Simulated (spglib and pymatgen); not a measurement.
Space group Pnma (No. 62); a = 8.9202 Å, b = 5.5167 Å, c = 9.9271 Å, α = 90.00°, β = 90.00°, γ = 90.00°

```tsv
atom	site	symmetry	x	y	z
Rb	4c	.m.	0.0010	0.2500	0.3189
Mg	4c	.m.	0.1747	0.7500	0.0815
P	4c	.m.	0.2126	0.2500	0.9149
O	4c	.m.	0.2235	0.7500	0.2704
O	4c	.m.	0.0401	0.2500	0.9115
O	8d	1	0.2286	0.5216	0.4903
```

Task: Compute the powder pattern for Cu Kα radiation (λ = 1.54184 Å).

Result: Simulated powder pattern, Cu Kα, λ = 1.54184 Å (kinematic, ideal powder, no thermal factors, no anomalous dispersion; the 30 strongest lines at most, above 1 %, up to 2θ = 90°):

```csv
2θ (°),I/Imax (%),hkl
20.94,5.1,(111)
26.13,88,(112)
26.87,34,(202)
27.24,100,(211)
28.78,22,(103)
31.41,7.5,(301)
31.53,19,(013)
32.46,28,(020)
37.29,8.4,(022)
38.37,9.0,(220)
40.45,15,(400)
40.80,12,(303)
41.15,8.5,(114)
43.92,17,(123)
44.78,6.9,(411)
45.79,12,(321)
46.88,11,(105)
48.75,7.3,(015)
50.69,21,(314)
52.79,5.3,(420)
53.07,6.0,(323)
54.17,10,(132)
54.78,13,(231)
56.18,7.1,(422)
57.37,11,(512)
58.18,9.1,(125)
67.97,5.3,(040)
68.79,5.8,(523)
69.52,10,(226)
71.27,7.5,(334)
```

Coordinates from mp-1193749 of the Materials Project (computed, not measured). Analysis: spglib and pymatgen, 0.01 Å.
